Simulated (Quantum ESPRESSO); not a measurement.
# Refining one setting for NiGe (Pnma, 8 atoms in the cell)

```
CELL_PARAMETERS angstrom
      5.32965     0.00000     0.00000
      0.00000     3.45092     0.00000
      0.00000     0.00000     5.77073
ATOMIC_POSITIONS crystal
  Ni 0.50554 0.25000 0.69073
  Ni 0.49446 0.75000 0.30927
  Ni 0.99446 0.75000 0.19073
  Ni 0.00554 0.25000 0.80927
  Ge 0.68966 0.25000 0.08698
  Ge 0.31034 0.75000 0.91302
  Ge 0.81034 0.75000 0.58698
  Ge 0.18966 0.25000 0.41302
```

Method of the run: LDA (PZ), PSlibrary PAW (LDA) pseudopotentials (plane waves; Quantum ESPRESSO).

The starting cell comes from a database of computed structures (which also holds hypothetical and non-ambient phases and stackings), without a prior relaxation at this level. Spin polarisation is off. In the base run, with a pressure of about -5 GPa the cell is away from its equilibrium volume at this level. Without a gap this mesh is coarse (it stands for a supercell whose shortest vector is 16 Å).

Held fixed: ecutwfc = 50 Ry; ecutrho = 300 Ry; occupations = smearing; smearing = fermi-dirac; degauss = 0.0036749 Ry; potentials = {Ni: Ni.pz-n-kjpaw_psl.1.0.0.UPF, Ge: Ge.pz-n-kjpaw_psl.1.0.0.UPF}; conv_thr = 1e-09 Ry; mixing_beta = 0.4.

ΔF is the free energy per atom less that of the last row (automatic 8 13 8 1 1 1).

```tsv
K_POINTS	ΔF (meV/atom)	pressure (GPa)	largest force (eV/Å)	k-points	plane waves	rough core time (s)
automatic 1 1 1 1 1 1	-755.8	-12.81	0.580	1	4280	40
automatic 1 2 1 1 1 1	478.6	-0.50	0.441	1	4288	40
automatic 2 3 2 1 1 1	-14.7	-5.37	0.102	2	4282	50
automatic 3 4 2 1 1 1	-36.8	-5.86	0.130	4	4286	50
automatic 3 5 3 1 1 1	-6.3	-5.38	0.071	12	4284	80
automatic 4 5 3 1 1 1	6.4	-5.15	0.088	12	4283	100
automatic 4 7 4 1 1 1	2.5	-5.09	0.076	16	4299	100
automatic 5 8 5 1 1 1	-0.13	-5.22	0.059	36	4299	200
automatic 6 9 6 1 1 1	-1.08	-5.36	0.073	45	4299	200
automatic 7 11 7 1 1 1	0.32	-5.25	0.066	96	4300	400
automatic 8 13 8 1 1 1	0.00	-5.27	0.069	112	4304	400
```
